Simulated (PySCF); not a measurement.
Gas-phase reaction: 3 (CH3)2Si ⇌ (CH3)2SiH2 + Si2H6 + 2 C2H2 (acetylene)

Method: PySCF energies plus ideal-gas RRHO corrections (1 bar). † marks an energy on the PBE0/def2-TZVP geometry and frequencies. MP2 and CCSD(T) freeze the core. All species are closed-shell singlets. No R ln 2 is added for the mirror-image form of (CH3)2Si. (CH3)2Si: computed as isolated molecules; such fragments, hydroxides, amides, oligomers or adducts are transient or little studied in the gas. MP2 isn't extrapolated to the basis-set limit; its ΔH°(298 K) is -16.9 kJ in def2-SVP and -10.8 kJ in def2-TZVPP. CCSD(T) isn't extrapolated to the basis-set limit; its ΔH°(298 K) is 5.2 kJ in def2-SVP and 8.6 kJ in def2-TZVPP. The harmonic model lacks anharmonicity and excited electronic states, which grow with temperature; levels with a mode under 35 cm⁻¹ are left out. Internal rotation in (CH3)2Si, (CH3)2SiH2, Si2H6 is treated as a harmonic vibration of one conformer, which makes the entropy rough.

ΔH° and ΔS° at 298 K: CCSD(T)/def2-TZVPP† 9 kJ, 81 J/K; MP2/def2-SVP† -17 kJ, 81 J/K; MP2/def2-TZVPP† -11 kJ, 81 J/K; PBE0/def2-SVP† 67 kJ, 81 J/K; r2SCAN/def2-TZVP† 12 kJ, 81 J/K.

### Question
With the heat capacities included, give log10 K (1 bar) at 600, 800, 1200, 1800, 2500 K from CCSD(T)/def2-TZVPP†, MP2/def2-SVP†, MP2/def2-TZVPP†, PBE0/def2-SVP†, r2SCAN/def2-TZVP†.

### Answer
```
T (K)  CCSD(T)/def2-TZVPP†  MP2/def2-SVP†  MP2/def2-TZVPP†  PBE0/def2-SVP†  r2SCAN/def2-TZVP†
-----  -------------------  -------------  ---------------  --------------  -----------------
600                    3.6            5.8              5.3            -1.5                3.3
800                    3.9            5.6              5.2             0.1                3.7
1200                   4.3            5.4              5.1             1.7                4.1
1800                   4.6            5.3              5.1             2.9                4.5
2500                   4.8            5.3              5.2             3.5                4.7
```
